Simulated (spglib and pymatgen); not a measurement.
## Ce2(B2Rh3)3: a form to analyse

Here is the system:

```cif
data_B6Ce2Rh9
_chemical_formula_sum 'Ce2 B6 Rh9'
_space_group_name_H-M_alt 'P 1'
_space_group_IT_number 1
_cell_length_a 5.62526
_cell_length_b 5.62526
_cell_length_c 8.52432
_cell_angle_alpha 90.000
_cell_angle_beta 90.000
_cell_angle_gamma 120.000
loop_
_space_group_symop_operation_xyz
  'x, y, z'
loop_
_atom_site_label
_atom_site_type_symbol
_atom_site_fract_x
_atom_site_fract_y
_atom_site_fract_z
_atom_site_occupancy
Ce1 Ce 0.00000 0.00000 0.70783 1
Ce2 Ce 0.00000 0.00000 0.29217 1
B1 B 0.66667 0.33333 0.00000 1
B2 B 0.33333 0.66667 0.00000 1
B3 B 0.66667 0.33333 0.66660 1
B4 B 0.33333 0.66667 0.33340 1
B5 B 0.33333 0.66667 0.66660 1
B6 B 0.66667 0.33333 0.33340 1
Rh1 Rh 0.50000 0.50000 0.83664 1
Rh2 Rh 0.50000 0.50000 0.16336 1
Rh3 Rh 0.00000 0.50000 0.83664 1
Rh4 Rh 0.00000 0.50000 0.16336 1
Rh5 Rh 0.50000 0.00000 0.83664 1
Rh6 Rh 0.50000 0.00000 0.16336 1
Rh7 Rh 0.50000 0.50000 0.50000 1
Rh8 Rh 0.00000 0.50000 0.50000 1
Rh9 Rh 0.50000 0.00000 0.50000 1
```

Q: Find the space group, the conventional cell and the occupied Wyckoff positions.

A: Hexagonal, point group 6/mmm, Pearson symbol hP17; the primitive cell holds 17 atoms. Sites, in one of the equivalent choices of origin:

Space group P6/mmm (No. 191); a = b = 5.6253 Å, c = 8.5243 Å, α = β = 90.00°, γ = 120.00°

```csv
atom,site,symmetry,x,y,z
Ce,2e,6mm,0.0000,0.0000,0.2922
B,2c,-6m2,0.3333,0.6667,0.0000
B,4h,3m.,0.3333,0.6667,0.3334
Rh,6i,2mm,0.5000,0.5000,0.1634
Rh,3g,mmm,0.5000,0.5000,0.5000
```

Structure: Materials Project mp-1227070, relaxed with DFT. Analysis: spglib and pymatgen, 0.01 Å.
